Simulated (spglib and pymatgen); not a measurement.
**Na(Mo3Se4)2 in R-3**

```cif
data_Mo18Na3Se24
_chemical_formula_sum 'Na3 Mo18 Se24'
_space_group_name_H-M_alt 'R-3 :H'
_space_group_IT_number 148
_space_group_name_Hall '-R 3'
_cell_length_a 9.64900
_cell_length_b 9.64900
_cell_length_c 11.88663
_cell_angle_alpha 90.000
_cell_angle_beta 90.000
_cell_angle_gamma 120.000
loop_
_atom_site_label
_atom_site_type_symbol
_atom_site_symmetry_multiplicity
_atom_site_Wyckoff_symbol
_atom_site_fract_x
_atom_site_fract_y
_atom_site_fract_z
_atom_site_occupancy
Na1 Na 3 a 0.00000 0.00000 0.00000 1
Mo1 Mo 18 f 0.15207 0.16875 0.40397 1
Se1 Se 18 f 0.03969 0.33788 0.08449 1
Se2 Se 6 c 0.00000 0.00000 0.23570 1
```

**Question.** Which tensor components does the point group allow?

**Answer.** 
| Property | Value |
|---|---|
| Point group | -3 |
| Centre of inversion | yes |
| Chiral (Sohncke) group | no |
| Spontaneous polarisation | forbidden |
| Dielectric tensor | 2 independent; non-zero ε11, ε22, ε33 |
| Piezoelectric tensor | all zero |
| Elastic tensor | 7 independent; non-zero C11, C12, C13, C14, C15, C22, C23, C24, C25, C33, C44, C46, C55, C56, C66 |

(Cartesian frame: a along x, b in the xy plane; Voigt indices.)

The structure is the DFT-relaxed one (GGA, GGA+U or r2SCAN) of Materials Project entry mp-1104133. Worked out with spglib and pymatgen to 0.01 Å.
